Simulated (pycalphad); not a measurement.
Computed with pycalphad from the COST 507 light-alloy database (1999), at 1 atm. These are 1990s assessments: newer ones move some temperatures and phases. Amounts are mole fractions of atoms.

Question: Give the equilibrium state of Zn-68.8Cr (at.%) at 650 K.

Answer: 
```
T = 650.00 K, P = 101325 Pa, N = 1 mol of atoms
G = -23138 J/mol, H = 8983 J/mol, S = 49.42 J/(mol K)  (SER reference)
chemical potentials (J/mol): Zn -31888, Cr -19170
phase             fraction      x(Zn)      x(Cr)
BCC_A2              0.6640   4.57e-05     1.0000
CRZN13              0.3360     0.9286     0.0714
```

Question: Give the equilibrium state of Zn-68.8Cr (at.%) at 900 K.

Answer: 
```
T = 900.00 K, P = 101325 Pa, N = 1 mol of atoms
G = -37213 J/mol, H = 19045 J/mol, S = 62.51 J/(mol K)  (SER reference)
chemical potentials (J/mol): Zn -50368, Cr -31248
phase             fraction      x(Zn)      x(Cr)
BCC_A2              0.6845   4.49e-05     1.0000
LIQUID              0.3155     0.9887     0.0113
```

Database names, with the compositions (at.%) that they take in these runs: CRZN13: Zn 93 Cr 7. BCC_A2 is bcc.
